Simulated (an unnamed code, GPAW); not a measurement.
**O/Al(111) in an electric field**

How does O/Al(111) screen a perpendicular field?

Calculated with GPAW 26.7.0 and the unnamed code; unnamed-code plane waves; slab in vacuum with a dipole correction, relaxation, in the first sound run; inputs show where later runs differ.

### Step 1. Starting point

The cell holds 5 atoms: 4 Al and 1 O. Cell: a = 2.864 Å, b = 2.864 Å, c = 26.218 Å, α = 90.0°, β = 90.0°, γ = 60.0°. Vacuum lies along c.

### Step 2. Relaxing the atoms

Forces are removed first; all later runs use this geometry. The lowest 2 atoms are held at bulk positions and keep their forces.

Contents of input.yaml:

```yaml
crystal:
  lattice:
    - [2.8637824638, 0.0, 0.0]
    - [1.4318912319, 2.4801083646, 0.0]
    - [0.0, 0.0, 26.2175474304]
  atoms:
    - { symbol: Al, position: [0.0, 0.0, 0.3432815378] }
    - { symbol: Al, position: [0.3333333333, 0.3333333333, 0.4324686976] }
    - { symbol: Al, position: [0.6666666667, 0.6666666667, 0.5216558573] }
    - { symbol: Al, position: [0.0, 0.0, 0.610843017] }
    - { symbol: O, position: [0.5, 0.0, 0.6567184622] }
kpoints:
  mp_grid: { grid: [13, 13, 1] }
hamiltonian:
  xc: pbe
scf:
  occupations: { method: fermi_dirac, width: 0.1 }
efield:
  axis: 3
  dipole_correction: true
  ramp_width: 0.05
relax:
  f_tol: 0.02
  max_steps: 60
  constraints: [{ sites: [0, 1] }]
output:
  write_potential: true
  write_density: true
  volumetric_format: npy
```

Command:

```
$ dft run input.yaml --threads 2 --pin off --max-ram 4096MiB --backend cpu --events-out ev --progress --plain --runs-dir out
```

Numbers of over 12 decimals in the logs are rounded to 6 here.

Log:

```text
Engine: dft, aarch64-unknown-linux-gnu
Pseudopotentials: kind: paw
Pseudopotential: Al, paw, valence charge 3, recommended cutoff 420 eV (normal), Al.paw
Pseudopotential: O, paw, valence charge 6, recommended cutoff 420 eV (normal), O.paw
Functional definition: PBE
  parameter kappa = 0.804
  parameter beta = 0.066725
  exchange = pbe_x(kappa = kappa, mu = beta*pi^2/3)
  correlation = pbe_c(beta = beta)
Crystal: 5 atoms, lattice volume = 186.210 Å³
Basis set: ecut = 420 eV, 3651 PW (Γ), exchange–correlation on 40×40×360 points (8 copies of the dense FFT grid, shifted against one another)
Bands: 14, of which v1, the nominal top of the filled ones, is band 9 counted from 1 (8 counted from 0)
Symmetry: 2 space group operations
Space group: Cm (ITA 8), of the structure as read, at distance tolerance 5.7e-5 Å
k-points: 49 of 169 (time reversal used)
Non-local potential: Al, projectors of the file, l = 0: 2, l = 1: 2, l = 2: 1
Non-local potential: O, projectors of the file, l = 0: 2, l = 1: 2, l = 2: 1
PAW form: soft (Blöchl's): semilocal exchange-correlation on the pseudo side does not see the compensation charge
PAW one-centre angular grid: Al, 110 points (default); XC on 64 Gauss nodes
PAW one-centre angular grid: O, 110 points (default); XC on 64 Gauss nodes
Initial density: superposition of atomic densities (neutral atoms: chi_scale 0, normalization atom), corrected by the library's trained network
Initial wavefunctions: pseudopotential atomic-orbital guess
Functional: x = pbe(κ = 0.804, μ = 0.219515), c = pbe(β = 0.066725)
SCF iter   1: F=—  HF=-2717.108259 eV  |F-HF|=—  |Δ(HF+E_count)|=         —  Δρ=3.91e-3  dr2=2.84e-1  ethr=1.77e-3  p=-0.167 e·Å  D=-1.62e-1 V/Å  ΔV_dip=4.25 eV  dr2_dipole=1.35e-1  V_vac-E_F(+/−)=8.30/4.05 eV  ⟨swp⟩=8.8  Hψ=5810  notcnv=0
efield: sawtooth ramp at fractional position 0.9750 (placed from the atoms, in the widest stretch of the axis that holds none; the zero of the levels goes with the place), width 0.0500; the density the first Hamiltonian is built on has a dipole p = -0.167 e·Å; the dipole correction subtracts the counter field D = -1.62e-1 V/Å, which shifts the + side's vacuum level by +4.25 eV against the − side's; the planar-averaged density in the ramp window peaks in size at 8.1e-6 e/Å³
preconditioner: auto → LDOS  [metal: Δε(μ)=0.033 eV  Ē_g=6.656 eV  σ=0.100 eV  W_gap=0.08  n_scr=14 (ndim 8)  ℏωp=10.9 eV  f_vac=0.538  D(μ)=2.04/eV (n_scr^D=10)  β→1.0]
SCF iter   2: F=—  HF=-2717.095970 eV  |F-HF|=—  |Δ(HF+E_count)|=   1.23e-2  Δρ=1.36e-3  dr2=3.55e-3  ethr=1.58e-3  p=-0.176 e·Å  D=-1.71e-1 V/Å  ΔV_dip=4.49 eV  dr2_dipole=7.11e-6  V_vac-E_F(+/−)=8.56/4.07 eV  ⟨swp⟩=1.4  Hψ=1136  notcnv=0  defer=4
SCF iter   3: F=—  HF=-2717.097428 eV  |F-HF|=—  |Δ(HF+E_count)|=   1.46e-3  Δρ=2.45e-4  dr2=1.60e-4  ethr=1.97e-5  p=-0.178 e·Å  D=-1.73e-1 V/Å  ΔV_dip=4.52 eV  dr2_dipole=6.36e-5  V_vac-E_F(+/−)=8.58/4.06 eV  ⟨swp⟩=2.5  Hψ=1171  notcnv=0  defer=4
iter 4 did not close the SCF: its close was put off for the readings that it lacked (scf_convergence_deferred on its scf_iter line)
SCF iter   4: F=-2717.097445 eV  HF=-2717.097450 eV  |F-HF|=5.13e-6  |Δ(HF+E_count)|=   2.25e-5  Δρ=3.69e-5  dr2=9.17e-6  ethr=8.88e-7  p=-0.178 e·Å  D=-1.73e-1 V/Å  ΔV_dip=4.53 eV  dr2_dipole=2.62e-6  V_vac-E_F(+/−)=8.59/4.05 eV  ⟨swp⟩=2.4  Hψ=1140  notcnv=0  defer=4
iter 5 did not close the SCF: its close was put off for the readings that it lacked (scf_convergence_deferred on its scf_iter line)
SCF iter   5: F=-2717.097453 eV  HF=-2717.097453 eV  |F-HF|=5.64e-7  |Δ(HF+E_count)|=   3.46e-6  Δρ=1.26e-5  dr2=1.35e-6  ethr=5.09e-8  p=-0.178 e·Å  D=-1.73e-1 V/Å  ΔV_dip=4.54 eV  dr2_dipole=6.18e-9  V_vac-E_F(+/−)=8.59/4.05 eV  ⟨swp⟩=2.6  Hψ=1173  notcnv=0  defer=4
SCF iter   6: F=-2717.097454 eV  HF=-2717.097454 eV  |F-HF|=1.70e-7  |Δ(HF+E_count)|=   1.40e-7  Δρ=3.63e-6  dr2=5.36e-8  ethr=7.51e-9  p=-0.178 e·Å  D=-1.73e-1 V/Å  ΔV_dip=4.54 eV  dr2_dipole=8.76e-9  V_vac-E_F(+/−)=8.59/4.05 eV  ⟨swp⟩=10.2  Hψ=5837  notcnv=0
SCF 1 converged in 6 iterations: F = -2717.097454 eV  dr2 = 5.36e-8
  greatest PAW one-centre occupation: 0.876 electrons in one spin orbital (limit 2), on the O atom at site 4 (counted from 0), in its partial waves of l = 0
relax step   1: F+E_penalty+E_count = -2717.09745380 eV  Δ(F+E_penalty+E_count) = +0.000e0 eV  max|allowed force component| = 4.365e0 eV/Å  Δτ_max = 0.0000 Å  (6 SCF iters, dr2 threshold 1.00e-5 eV, accepted)
Initial density: handed on by an earlier stage of this run
Initial wavefunctions: those handed on with the density
iter 1 solved again at ethr=1.01e-3 eV; its pass at ethr=3.10e-3 eV (dr2=1.82e-1 eV) is discarded
SCF iter   1: F=—  HF=-2717.667965 eV  |F-HF|=—  |Δ(HF+E_count)|=         —  Δρ=1.18e-2  dr2=1.93e-1  ethr=1.01e-3  p=-0.178 e·Å  D=-1.73e-1 V/Å  ΔV_dip=4.54 eV  dr2_dipole=2.40e-3  V_vac-E_F(+/−)=8.61/4.07 eV  ⟨swp⟩=1.2  Hψ=4503  notcnv=0  defer=6
efield: sawtooth ramp at fractional position 0.9750 (handed on by an earlier solve), width 0.0500; the density the first Hamiltonian is built on has a dipole p = -0.178 e·Å; the dipole correction subtracts the counter field D = -1.73e-1 V/Å, which shifts the + side's vacuum level by +4.54 eV against the − side's; the planar-averaged density in the ramp window peaks in size at 1.7e-6 e/Å³
preconditioner: auto → LDOS  [metal: Δε(μ)=0.046 eV  Ē_g=6.884 eV  σ=0.100 eV  W_gap=0.12  n_scr=14 (ndim 8)  ℏωp=10.9 eV  f_vac=0.544  D(μ)=1.94/eV (n_scr^D=10)  β→1.0]
SCF iter   2: F=—  HF=-2717.625124 eV  |F-HF|=—  |Δ(HF+E_count)|=   4.28e-2  Δρ=5.87e-3  dr2=4.82e-2  ethr=1.01e-3  p=-0.139 e·Å  D=-1.35e-1 V/Å  ΔV_dip=3.55 eV  dr2_dipole=2.05e-4  V_vac-E_F(+/−)=7.59/4.04 eV  ⟨swp⟩=2.5  Hψ=1441  notcnv=0  defer=6
SCF iter   3: F=—  HF=-2717.607867 eV  |F-HF|=—  |Δ(HF+E_count)|=   1.73e-2  Δρ=6.83e-4  dr2=7.78e-4  ethr=2.68e-4  p=-0.157 e·Å  D=-1.52e-1 V/Å  ΔV_dip=3.99 eV  dr2_dipole=5.92e-6  V_vac-E_F(+/−)=8.03/4.04 eV  ⟨swp⟩=2.1  Hψ=1523  notcnv=0  defer=6
SCF iter   4: F=—  HF=-2717.607729 eV  |F-HF|=—  |Δ(HF+E_count)|=   1.38e-4  Δρ=1.92e-4  dr2=5.52e-5  ethr=4.32e-6  p=-0.156 e·Å  D=-1.52e-1 V/Å  ΔV_dip=3.98 eV  dr2_dipole=4.38e-7  V_vac-E_F(+/−)=8.01/4.03 eV  ⟨swp⟩=2.7  Hψ=1286  notcnv=0  defer=6
SCF iter   5: F=-2717.607726 eV  HF=-2717.607733 eV  |F-HF|=6.67e-6  |Δ(HF+E_count)|=   3.85e-6  Δρ=4.85e-5  dr2=1.02e-5  ethr=3.07e-7  p=-0.156 e·Å  D=-1.52e-1 V/Å  ΔV_dip=3.98 eV  dr2_dipole=4.73e-7  V_vac-E_F(+/−)=8.01/4.03 eV  ⟨swp⟩=13.9  Hψ=7284  notcnv=0
[...]
SCF iter   3: F=—  HF=-2718.011917 eV  |F-HF|=—  |Δ(HF+E_count)|=   5.39e-2  Δρ=1.18e-3  dr2=4.61e-3  ethr=8.24e-4  p=-0.100 e·Å  D=-9.72e-2 V/Å  ΔV_dip=2.55 eV  dr2_dipole=1.53e-3  V_vac-E_F(+/−)=6.59/4.04 eV  ⟨swp⟩=2.3  Hψ=1768  notcnv=0  defer=6
SCF iter   4: F=—  HF=-2718.011134 eV  |F-HF|=—  |Δ(HF+E_count)|=   7.83e-4  Δρ=3.00e-4  dr2=2.30e-4  ethr=2.56e-5  p=-0.096 e·Å  D=-9.33e-2 V/Å  ΔV_dip=2.44 eV  dr2_dipole=7.12e-5  V_vac-E_F(+/−)=6.50/4.05 eV  ⟨swp⟩=2.3  Hψ=1187  notcnv=0  defer=6
SCF iter   5: F=-2718.011104 eV  HF=-2718.011100 eV  |F-HF|=3.60e-6  |Δ(HF+E_count)|=   3.36e-5  Δρ=5.54e-5  dr2=8.60e-6  ethr=5.56e-7  p=-0.095 e·Å  D=-9.25e-2 V/Å  ΔV_dip=2.42 eV  dr2_dipole=3.18e-6  V_vac-E_F(+/−)=6.48/4.06 eV  ⟨swp⟩=11.7  Hψ=6824  notcnv=0
SCF 3 converged in 5 iterations: F = -2718.011104 eV  dr2 = 8.60e-6
  greatest PAW one-centre occupation: 0.874 electrons in one spin orbital (limit 2), on the O atom at site 4 (counted from 0), in its partial waves of l = 0
relax step   3: F+E_penalty+E_count = -2718.01110357 eV  Δ(F+E_penalty+E_count) = -4.034e-1 eV  max|allowed force component| = 1.265e0 eV/Å  Δτ_max = 0.1940 Å  (5 SCF iters, dr2 threshold 1.00e-4 eV, accepted)
[...]
relax step   4: F+E_penalty+E_count = -2718.56040592 eV  Δ(F+E_penalty+E_count) = -5.493e-1 eV  max|allowed force component| = 2.102e0 eV/Å  Δτ_max = 0.1951 Å  (5 SCF iters, dr2 threshold 1.00e-4 eV, accepted)
[...]
relax step   5: F+E_penalty+E_count = -2718.85674069 eV  Δ(F+E_penalty+E_count) = -2.963e-1 eV  max|allowed force component| = 1.234e0 eV/Å  Δτ_max = 0.2000 Å  (5 SCF iters, dr2 threshold 1.00e-4 eV, accepted)
[...]
relax step   6: F+E_penalty+E_count = -2718.92556689 eV  Δ(F+E_penalty+E_count) = -6.883e-2 eV  max|allowed force component| = 5.785e-2 eV/Å  Δτ_max = 0.1782 Å  (5 SCF iters, dr2 threshold 1.00e-4 eV, accepted)
[...]
relax step   7: F+E_penalty+E_count = -2718.92557439 eV  Δ(F+E_penalty+E_count) = -7.500e-6 eV  max|allowed force component| = 6.073e-2 eV/Å  Δτ_max = 0.0000 Å  (4 SCF iters, accepted)
[...]
relax step   8: F+E_penalty+E_count = -2718.92611015 eV  Δ(F+E_penalty+E_count) = -5.358e-4 eV  max|allowed force component| = 3.016e-2 eV/Å  Δτ_max = 0.0449 Å  (6 SCF iters, accepted)
SCF iter   1: F=—  HF=-2718.926489 eV  |F-HF|=—  |Δ(HF+E_count)|=         —  Δρ=6.43e-4  dr2=1.83e-3  ethr=5.63e-5  p=-0.035 e·Å  D=-3.38e-2 V/Å  ΔV_dip=0.89 eV  dr2_dipole=3.42e-4  V_vac-E_F(+/−)=4.88/3.99 eV  ⟨swp⟩=2.5  Hψ=2240  notcnv=0  defer=9
efield: sawtooth ramp at fractional position 0.9750 (handed on by an earlier solve), width 0.0500; the density the first Hamiltonian is built on has a dipole p = -0.035 e·Å; the dipole correction subtracts the counter field D = -3.38e-2 V/Å, which shifts the + side's vacuum level by +0.89 eV against the − side's; the planar-averaged density in the ramp window peaks in size at 2.0e-6 e/Å³
preconditioner: auto → LDOS  [metal: Δε(μ)=0.087 eV  Ē_g=7.841 eV  σ=0.100 eV  W_gap=0.21  n_scr=14 (ndim 8)  ℏωp=10.9 eV  f_vac=0.553  D(μ)=1.85/eV (n_scr^D=10)  β→1.0]
SCF iter   2: F=—  HF=-2718.926275 eV  |F-HF|=—  |Δ(HF+E_count)|=   2.15e-4  Δρ=2.87e-4  dr2=1.85e-4  ethr=1.02e-5  p=-0.035 e·Å  D=-3.39e-2 V/Å  ΔV_dip=0.89 eV  dr2_dipole=4.21e-10  V_vac-E_F(+/−)=4.89/4.00 eV  ⟨swp⟩=2.4  Hψ=1550  notcnv=0  defer=9
SCF iter   3: F=—  HF=-2718.926220 eV  |F-HF|=—  |Δ(HF+E_count)|=   5.43e-5  Δρ=5.88e-5  dr2=8.31e-6  ethr=1.03e-6  p=-0.034 e·Å  D=-3.33e-2 V/Å  ΔV_dip=0.87 eV  dr2_dipole=5.96e-7  V_vac-E_F(+/−)=4.87/4.00 eV  ⟨swp⟩=2.3  Hψ=1110  notcnv=0  defer=9
SCF iter   4: F=—  HF=-2718.926235 eV  |F-HF|=—  |Δ(HF+E_count)|=   1.46e-5  Δρ=1.49e-5  dr2=2.95e-7  ethr=4.62e-8  p=-0.034 e·Å  D=-3.32e-2 V/Å  ΔV_dip=0.87 eV  dr2_dipole=2.01e-8  V_vac-E_F(+/−)=4.87/4.00 eV  ⟨swp⟩=2.4  Hψ=1220  notcnv=0  defer=9
SCF iter   5: F=-2718.926235 eV  HF=-2718.926235 eV  |F-HF|=8.21e-8  |Δ(HF+E_count)|=   4.43e-8  Δρ=2.54e-6  dr2=1.26e-8  ethr=5.56e-10  p=-0.034 e·Å  D=-3.32e-2 V/Å  ΔV_dip=0.87 eV  dr2_dipole=2.36e-9  V_vac-E_F(+/−)=4.87/4.00 eV  ⟨swp⟩=10.8  Hψ=5290  notcnv=0
SCF 9 converged in 5 iterations: F = -2718.926235 eV  dr2 = 1.26e-8
relax step   9: F+E_penalty+E_count = -2718.92623505 eV  Δ(F+E_penalty+E_count) = -1.249e-4 eV  max|allowed force component| = 1.079e-2 eV/Å  Δτ_max = 0.0119 Å  (5 SCF iters, accepted)
NSCF: frozen V_eff on 49 k-points
the band table was solved once a step of the walk had ended and its energy, with any forces and stress, was formed, with the checks that follow a solve (6695 applications of the Hamiltonian). They found nothing against the state; the energy, forces and stress were not computed again (output.eigenvalues in the input reference)
WARN: The output density's exchange-correlation potential varies sharply where the density is thin. Do not read a vacuum level from v_tot or v_xc, or from such a field of the output density. On a cell that repeats whose density bears no net charge and no dipole along the vacuum's axis use v_es (v_loc + v_h of the components); under efield.dipole_correction with no amplitude use v_es + v_field, which holds any externa [...]
SCF converged after 5 iterations
Free energy (F): -2718.926235 eV
Harris-Foulkes:  -2718.926235 eV  (|F-HF|=8.21e-8)
Internal energy: -2718.867960 eV  (E = F + TS)
E sigma→0 (E₀):  -2718.897097 eV
Entropy (-TS):   -0.058275 eV (-11.655 meV/atom)
Fermi energy:    0.425431 eV
Dipole field:    D = -0.033152 V/Å  (p = -0.034116 e·Å, saw-weighted, corrected)
Work function:   Φ+ = 4.8696 eV   Φ− = 4.0003 eV
Levels:          The Fermi level and band energies are counted from a zero that moves with the ramp; work functions are not
--- Per-component energies (eV) ---
  E_band       = -112.164861
  E_kinetic    = 270.641896
  E_local      = -7466.009077  (includes V_loc(G=0)·N_el)
  E_nonlocal   = 89.225466
  E_hartree    = 3627.618821
  E_xc         = -233.242073
  E_vxc        = -210.614970  (∫ρ·V_xc dr)
  E_paw        = -2028.142743  (= ΣΔE_a)
  E_vpaw       = -51.117506  (= ΣTr[D̂ρ^β])
  E_aug_tail   = 0.002488  (compensation charges beyond the density's cutoff)
  E_efield     = 0.000566  (sawtooth field / dipole correction)
  E_vefield    = 0.464084  (∫n·V_field dr)
  E_ewald      = 3021.036696
  E_smearing   = -0.058275  (= −TS)
  E_closure    = 0.000000  (closes the sum)
  Σ components = -2718.926235   (vs F -2718.926235, Δ=0.00e0)
--- Forces (eV/Å), atoms counted from 1 ---
  atom   1  Al     0.00000000     0.00004629     0.01099490
  atom   2  Al     0.00000000    -0.00011736    -0.01628475
  atom   3  Al     0.00000000    -0.00173791     0.01078832
  atom   4  Al     0.00000000     0.00076261    -0.00731032
  atom   5  O      0.00000000     0.00102182     0.00178435
  max |Σ_I F_I| component: 2.75e-5 eV/Å
--- Band table (eV; the first three rows and the last of 49) ---
  k-point 0: bands = [... 5 lower, -4.3433, -4.3432, -3.0722, -0.0788, 2.6843, 4.1397, 4.8676, 5.1495, ... 1 higher]
  k-point 1: bands = [... 5 lower, -4.6471, -4.3893, -2.9393, 0.0746, 2.8616, 4.3024, 4.9942, 5.2969, ... 1 higher]
  k-point 2: bands = [... 5 lower, -4.8231, -4.5136, -2.5908, 0.4794, 3.3174, 4.7580, 5.3337, 5.7168, ... 1 higher]
  k-point 48: bands = [... 5 lower, -3.4891, -1.7219, -1.4649, -0.2197, 0.0714, 1.0155, 1.5758, 2.2268, ... 1 higher]
--- Relaxed structure (9 steps of the walk, 9 accepted, 0 SCFs on fresh bases) ---
  F+E_penalty+E_count = -2718.92623505 eV   max|allowed force component| = 1.079e-2 eV/Å
  atoms:
    - { symbol: Al, position: [0.0, 0.0, 0.3432815378] }
    - { symbol: Al, position: [0.333333, 0.3333333333, 0.4324686976] }
    - { symbol: Al, position: [0.666649, 0.666702, 0.518983] }
    - { symbol: Al, position: [0.000610848, -0.0012217, 0.609257] }
    - { symbol: O, position: [0.333944, 0.332112, 0.636778] }
```

Run time: 38 s. Hardware: 2 threads of Arm Neoverse V2, shared host; peak memory 0.44 GiB; 76 s of CPU time.

Relaxation path:

| step | energy less that of the first step (eV) | largest force component (eV/Å) |
| --- | --- | --- |
| 1 | 0.0000 | 4.3648 |
| 2 | -0.5103 | 2.8589 |
| 3 | -0.9136 | 1.2645 |
| 4 | -1.4630 | 2.1022 |
| 5 | -1.7593 | 1.2337 |
| 6 | -1.8281 | 0.0578 |
| 7 | -1.8281 | 0.0607 |
| 8 | -1.8287 | 0.0302 |
| 9 | -1.8288 | 0.0108 |

Forces are held to the 2 operations that the run works with; a distortion that breaks them can't arise in this run.

The atoms that moved most (Å):

| atom | dx | dy | dz | length |
| --- | --- | --- | --- | --- |
| O5 | 0.000 | 0.824 | -0.523 | 0.976 |
| Al3 | 0.000 | 0.000 | -0.070 | 0.070 |
| Al4 | 0.000 | -0.003 | -0.042 | 0.042 |

The relaxed structure:

```xyz
5
Lattice="2.8638 0.0000 0.0000 1.4319 2.4801 0.0000 0.0000 0.0000 26.2175" Properties=species:S:1:pos:R:3
Al    0.0000    0.0000    9.0000
Al    1.4319    0.8267   11.3383
Al    2.8638    1.6535   13.6065
Al    0.0000   -0.0030   15.9732
O     1.4319    0.8237   16.6948
```

This step gave:

```yaml
free_energy: -2718.9262 eV
smearing_term_ts: 0.05828 eV
symmetry_operations: 2
upper_work_function: 4.870 eV
lower_work_function: 4.000 eV
dipole_along_the_normal: -0.03412 e·Å
dipole_field: -0.03315 V/Å
vacuum_level_above: 5.295 eV
vacuum_level_below: 4.426 eV
```

Electrostatic potential energy of an electron (with the applied field's), less the Fermi level, planar mean against z:

z (Å), electrostatic potential energy of an electron (with the applied field's), less the Fermi level, planar mean (eV) and a bar from the least value:
```
      0.0        4.4 #############################
      0.5        4.1 #############################
      1.0        4.0 #############################
      1.5        4.0 #############################
      2.0        4.0 #############################
      2.5        4.0 #############################
      3.0        4.0 #############################
      3.5        4.0 #############################
      4.0        4.0 #############################
      4.5        4.0 #############################
      5.0        4.0 #############################
      5.5        4.0 #############################
      6.0        4.0 #############################
      6.5        3.9 ############################
      7.0        3.6 ############################
      7.5        2.7 ##########################
      8.0       -0.1 ######################
      8.5       -6.0 ############
      9.0       -7.2 ##########
      9.5       -6.1 ############
     10.0       -1.1 ####################
     10.5       -2.4 ##################
     11.0       -6.9 ###########
     11.5       -7.3 ##########
     12.0       -4.6 ##############
     12.5       -0.9 ####################
     13.0       -5.2 #############
     13.5       -7.4 ##########
     14.0       -6.7 ###########
     14.5       -1.7 ###################
     15.0       -1.4 ####################
     15.5       -7.0 ###########
     16.0       -8.7 ########
     16.5      -13.4 
     17.0       -6.0 ############
     17.5        3.1 ###########################
     18.0        4.6 #############################
     18.5        4.8 ##############################
     19.0        4.9 ##############################
     19.5        4.9 ##############################
     20.0        4.9 ##############################
     20.5        4.9 ##############################
     21.0        4.9 ##############################
     21.5        4.9 ##############################
     22.0        4.9 ##############################
     22.5        4.9 ##############################
     23.0        4.9 ##############################
     23.5        4.9 ##############################
     24.0        4.9 ##############################
     24.5        4.9 ##############################
     25.0        4.9 ##############################
     25.5        4.9 ##############################
     26.0        4.6 ##############################
```

The valence density, planar mean by z:

z (Å), valence density, planar mean (e/Å³) and a bar:
```
        5       0.00 
        6       0.00 
        7       0.01 #
        8       0.10 ####
        9       0.18 ########
       10       0.18 #######
       11       0.18 #######
       12       0.19 ########
       13       0.19 ########
       14       0.18 #######
       15       0.18 #######
       16       0.33 ##############
       17       0.74 ##############################
       18       0.02 #
       19       0.00 
       20       0.00
```

The relaxation lowered the energy of the cell by 1.83 eV.

(Continued in part 2 of 2.)

[Logs are printed without paths, hosts, clocks, repeated set-up lines and the standing remarks that a program may print on its own settings, such as how far it seeks lower states.]

[Hosts, paths, dates, database ids (printed as entryN), source tags and the programs' standing remarks are cut or masked in the printed files.]
